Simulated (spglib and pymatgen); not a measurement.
Total pair distribution g(r) of the ideal crystal, all pairs weighted alike, broadened by a Gaussian of σ = 0.08 Å:

```
r (Å) | g(r)
      2.1 |  0.00
      2.2 |  0.05
      2.3 | ####### 1.03
      2.4 | ############################## 4.41
      2.5 | ############################## 4.39
      2.6 | ####### 1.05
      2.7 |  0.06
      2.8 |  0.00
      2.9 |  0.00
      3.0 |  0.01
      3.1 | # 0.13
      3.2 | ### 0.49
      3.3 | ####### 1.00
      3.4 | ############## 2.08
      3.5 | ################# 2.43
      3.6 | ############## 2.01
      3.7 | ####### 1.09
      3.8 | ##### 0.76
      3.9 | ######### 1.36
      4.0 | ######### 1.27
      4.1 | ### 0.45
      4.2 | ##### 0.75
      4.3 | ########### 1.57
      4.4 | ############# 1.98
      4.5 | ######### 1.26
      4.6 | ## 0.27
      4.7 | # 0.09
      4.8 | #### 0.62
      4.9 | ######## 1.13
      5.0 | ### 0.49
      5.1 | # 0.07
      5.2 | ## 0.32
      5.3 | ######## 1.24
      5.4 | ########## 1.47
      5.5 | #### 0.61
      5.6 | ###### 0.83
      5.7 | ############# 1.96
      5.8 | ########## 1.47
      5.9 | #### 0.58
      6.0 | ###### 0.84
```

Task: Pick the candidate that matches the pair distribution.
(A) MoSe2, R3m, hexagonal axes (No. 160), a = b = 3.3201 Å, c = 20.5794 Å, α = β = 90.00°, γ = 120.00°
(B) NiSe2, Pnnm (No. 58), a = 4.8922 Å, b = 5.9887 Å, c = 3.6499 Å, α = β = γ = 90.00°
(C) As2Se3, P2₁/c (No. 14), a = 4.4907 Å, b = 10.3767 Å, c = 12.8293 Å, α = γ = 90.00°, β = 110.03°
(D) Sb2Se3, Pnma (No. 62), a = 12.3621 Å, b = 4.0016 Å, c = 11.7136 Å, α = β = γ = 90.00°

Result: B, NiSe2, Pnnm (No. 58), a = 4.8922 Å, b = 5.9887 Å, c = 3.6499 Å, α = β = γ = 90.00°

Other candidates: As2Se3, DFT-relaxed, Materials Project mp-909; Sb2Se3, DFT-relaxed, Materials Project mp-2160; MoSe2, DFT-relaxed, Materials Project mp-7581.

Coordinates from mp-1071078 of the Materials Project (computed, not measured). Analysis: spglib and pymatgen, 0.01 Å.
